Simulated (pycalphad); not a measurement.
CALPHAD calculation (pycalphad, COST 507 light-alloy database (1999)), 1 atm. The data set is of 1999 and partly superseded. Diffusion is slow at the low end, where real alloys seldom reach equilibrium.

Problem. How does the equilibrium phase assembly of Al-0.55Cu-1.3Li (at.%) change on cooling from 827 °C to 127 °C?

Solution. 
| T (°C) | phases above | phases below |
|---|---|---|
| 657.5 | LIQUID | FCC_A1 + LIQUID |
| 623.5 | FCC_A1 + LIQUID | FCC_A1 |
| 394.9 | FCC_A1 | ALCULI_TB + FCC_A1 |
| 302.1 | ALCULI_TB + FCC_A1 | ALCULI_T1 + ALCULI_TB + FCC_A1 |
| 263.1 | ALCULI_T1 + ALCULI_TB + FCC_A1 | ALCULI_T1 + FCC_A1 |
| 177.8 | ALCULI_T1 + FCC_A1 | ALCULI_T1 + ALCULI_T2 + FCC_A1 |
Changes were sought between steps of 20 K, so a narrower field can be missed.

Database names, with the compositions (at.%) that they take in these runs: ALCULI_TB: Al 60 Cu 32 Li 8; ALCULI_T1: Al 50 Cu 25 Li 25; ALCULI_T2: Al 57 Li 32 Cu 11. FCC_A1 is fcc.
